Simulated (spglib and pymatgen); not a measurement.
KS$_{3}$ in P2₁/c

Space group P2₁/c (No. 14); a = 6.4978 Å, b = 11.9497 Å, c = 12.1289 Å, α = γ = 90.00°, β = 106.48°

```csv
atom,site,symmetry,x,y,z
K,4e,1,0.2174,0.6382,0.0195
K,4e,1,0.2974,0.1149,0.0828
S,4e,1,0.2910,0.1258,0.4947
S,4e,1,0.4674,0.4173,0.1572
S,4e,1,0.3793,0.3259,0.2770
S,4e,1,0.0602,0.3861,0.2731
S,4e,1,0.0740,0.5551,0.2764
S,4e,1,0.7806,0.1109,0.0612
```

### Question
Expand the sites to the full conventional cell.

### Answer
32 atoms, in fractional coordinates:

```tsv
atom	x	y	z
K	0.2174	0.6382	0.0195
K	0.2174	0.8618	0.5195
K	0.7826	0.1382	0.4805
K	0.7826	0.3618	0.9805
K	0.2974	0.1149	0.0828
K	0.2974	0.3851	0.5828
K	0.7026	0.6149	0.4172
K	0.7026	0.8851	0.9172
S	0.2910	0.1258	0.4947
S	0.2910	0.3742	0.9947
S	0.7090	0.6258	0.0053
S	0.7090	0.8742	0.5053
S	0.4674	0.0827	0.6572
S	0.4674	0.4173	0.1572
S	0.5326	0.5827	0.8428
S	0.5326	0.9173	0.3428
S	0.3793	0.1741	0.7770
S	0.3793	0.3259	0.2770
S	0.6207	0.6741	0.7230
S	0.6207	0.8259	0.2230
S	0.0602	0.1139	0.7731
S	0.0602	0.3861	0.2731
S	0.9398	0.6139	0.7269
S	0.9398	0.8861	0.2269
S	0.0740	0.5551	0.2764
S	0.0740	0.9449	0.7764
S	0.9260	0.0551	0.2236
S	0.9260	0.4449	0.7236
S	0.2194	0.6109	0.4388
S	0.2194	0.8891	0.9388
S	0.7806	0.1109	0.0612
S	0.7806	0.3891	0.5612
```

Coordinates from mp-1196514 of the Materials Project (computed, not measured). (spglib and pymatgen; tolerance 0.01 Å.)
